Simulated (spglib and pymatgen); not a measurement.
# NiF3 in R-3

Space group R-3, hexagonal axes (No. 148); a = b = 4.753 Å, c = 12.965 Å, α = β = 90.00°, γ = 120.00°

```tsv
atom	site	symmetry	x	y	z
Ni	3a	-3.	0.0000	0.0000	0.0000
Ni	3b	-3.	0.0000	0.0000	0.5000
F	18f	1	0.0198	0.3199	0.0807
```

### Question
List all atoms of the conventional cell.

### Answer
24 atoms, in fractional coordinates:

```csv
atom,x,y,z
Ni,0.0000,0.0000,0.0000
Ni,0.3333,0.6667,0.6667
Ni,0.6667,0.3333,0.3333
Ni,0.0000,0.0000,0.5000
Ni,0.3333,0.6667,0.1667
Ni,0.6667,0.3333,0.8333
F,0.0134,0.3666,0.7474
F,0.0198,0.3199,0.0807
F,0.0332,0.6865,0.5860
F,0.3001,0.9802,0.0807
F,0.3135,0.3468,0.5860
F,0.3199,0.3001,0.9193
F,0.3468,0.0332,0.4140
F,0.3531,0.9866,0.7474
F,0.3666,0.3531,0.2526
F,0.6334,0.6469,0.7474
F,0.6469,0.0134,0.2526
F,0.6532,0.9668,0.5860
F,0.6801,0.6999,0.0807
F,0.6865,0.6532,0.4140
F,0.6999,0.0198,0.9193
F,0.9668,0.3135,0.4140
F,0.9802,0.6801,0.9193
F,0.9866,0.6334,0.2526
```

The structure is the DFT-relaxed one (GGA, GGA+U or r2SCAN) of Materials Project entry mp-614777. By spglib and pymatgen, symprec 0.01 Å.
